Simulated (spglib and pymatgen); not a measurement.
**BP in P6₃mc**

Space group P6₃mc (No. 186); a = 3.1883 Å, b = 3.1883 Å, c = 5.2901 Å, α = 90.00°, β = 90.00°, γ = 120.00°

```tsv
atom	site	symmetry	x	y	z
B	2b	3m.	0.3333	0.6667	0.0004
P	2b	3m.	0.3333	0.6667	0.3746
```

Decompose the zone-centre vibrations into irreducible representations and say which are IR or Raman active.

Point group 6mm, 4 atoms in the primitive cell, 12 modes. Γ = 2A1 + 2B1 + 2E1 + 2E2. Acoustic: A1 + E1. IR active: A1 + E1. Raman active: A1 + E1 + 2E2. Silent: 2B1. (Labels as in phonopy's character tables, standard setting.)

Structure: Materials Project mp-1008559, relaxed with DFT. Analysis: spglib and pymatgen, 0.01 Å.
